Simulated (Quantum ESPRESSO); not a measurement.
Field gradients of K2NaYI6 from PBE PAW (JTH datasets; density from pw.x of a modified build of Quantum ESPRESSO, gradients reconstructed from it by a script). The input of pw.x:

```
&CONTROL
  calculation = 'scf'
  prefix = 'x'
  pseudo_dir = './pseudo'
  outdir = './out'
  tprnfor = .true.
/
&SYSTEM
  ibrav = 0
  nat = 10
  ntyp = 4
  ecutwfc = 60
  ecutrho = 240
  occupations = 'fixed'
  nbnd = 44
/
&ELECTRONS
  conv_thr = 1e-11
/
ATOMIC_SPECIES
K 39.098 K.GGA_PBE-JTH.UPF
Na 22.990 Na.GGA_PBE-JTH.UPF
Y 88.906 Y.GGA_PBE-JTH.UPF
I 126.904 I.GGA_PBE-JTH.UPF
CELL_PARAMETERS angstrom
    0.000000000000     6.144565000000     6.144565000000
    6.144565000000     0.000000000000     6.144565000000
    6.144565000000     6.144565000000     0.000000000000
ATOMIC_POSITIONS crystal
K      0.750000000000     0.750000000000     0.750000000000
K      0.250000000000     0.250000000000     0.250000000000
Na     0.500000000000     0.500000000000     0.500000000000
Y      0.000000000000     0.000000000000     0.000000000000
I      0.754570000000     0.245430000000     0.245430000000
I      0.245430000000     0.754570000000     0.754570000000
I      0.245430000000     0.754570000000     0.245430000000
I      0.754570000000     0.245430000000     0.754570000000
I      0.245430000000     0.245430000000     0.754570000000
I      0.754570000000     0.754570000000     0.245430000000
K_POINTS automatic
3 3 3 0 0 0
```
Geometry: a computed entry of the Materials Project; it was not checked against measured cells. It is K2NaYI6 in Fm-3m; whether this form has been observed was not checked. Stability against distortions was not tested. The run has no spin polarisation.

Vzz is the sum of three terms, each taken along its main axis: the smooth valence density, the ions (nucleus and frozen core) with the augmentation charges of all other spheres, and the all-electron minus smooth density in the atom's own sphere. The split hangs on the datasets.  Cores are frozen. I had no test against all-electron runs. Spin–orbit coupling is left out, a limit on I.

```
site                         smooth valence density  ions and other spheres  own sphere  Vzz (a.u.)
---------------------------  ----------------------  ----------------------  ----------  ----------
I (atoms 5, 6, 7, 8, 9, 10)                  -0.143                   0.160         [?]         [?]
```

Complete the blanks.


- I (atoms 5, 6, 7, 8, 9, 10), own sphere: 1.608
- I (atoms 5, 6, 7, 8, 9, 10), Vzz (a.u.): 1.625
